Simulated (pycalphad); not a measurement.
Source of the numbers: pycalphad with the COST 507 light-alloy database (1999); pressure 1 atm. The database dates from 1999; later assessments differ in places, in temperatures and in the compounds included. Amounts are mole fractions of atoms.

### Question
Give the equilibrium state of Sn-4.509Al (wt.%) at 377 °C.

### Answer
liquid, fraction 0.915, with 2.3 Al wt.%; fcc, fraction 0.085, with 99.82 Al wt.%.

### Question
Give the equilibrium state of Sn-4.509Al (wt.%) at 187 °C.

### Answer
```
T = 460.00 K, P = 101325 Pa, N = 1 mol of atoms
G = -22781 J/mol, H = 4637 J/mol, S = 59.60 J/(mol K)  (SER reference)
chemical potentials (J/mol): Sn -24613, Al -13961
phase             fraction      x(Sn)      x(Al)
BCT_A5              0.8328     0.9942     0.0058
FCC_A1              0.1672   1.29e-05     1.0000
```

FCC_A1 is fcc; BCT_A5 is bct (Sn).
